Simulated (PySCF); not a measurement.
Gas-phase reaction: 2 PbF2 + 6 O = Pb2O2 + 4 FO

Computed with PySCF and rigid-rotor harmonic-oscillator thermochemistry at 1 bar. † marks an energy on the PBE0/def2-TZVP geometry and frequencies; other levels use their own. Open shells (unrestricted): O (multiplicity 3), FO (multiplicity 2); the rest are closed-shell singlets. Spin-orbit splitting is ignored; it lowers the true energy and changes the entropy of O, FO. Pb: scalar-relativistic def2 core potential, no spin-orbit coupling. Pb2O2: computed as isolated molecules; such fragments, hydroxides, amides, oligomers or adducts are transient or little studied in the gas.

ωB97X-V/def2-TZVP† gives ΔH°(298 K) = -302 kJ.

Q: What do ωB97M-V/def2-TZVP†, PBE/def2-SVP, HF/def2-TZVP† give?

A: ωB97M-V/def2-TZVP†: -278 kJ; PBE/def2-SVP: -616 kJ; HF/def2-TZVP†: 850 kJ. For scale, ΔH°(298 K) is -302 kJ at this level, -278 kJ at ωB97M-V/def2-TZVP†, and runs from -920 to 850 kJ over the 17 levels computed.
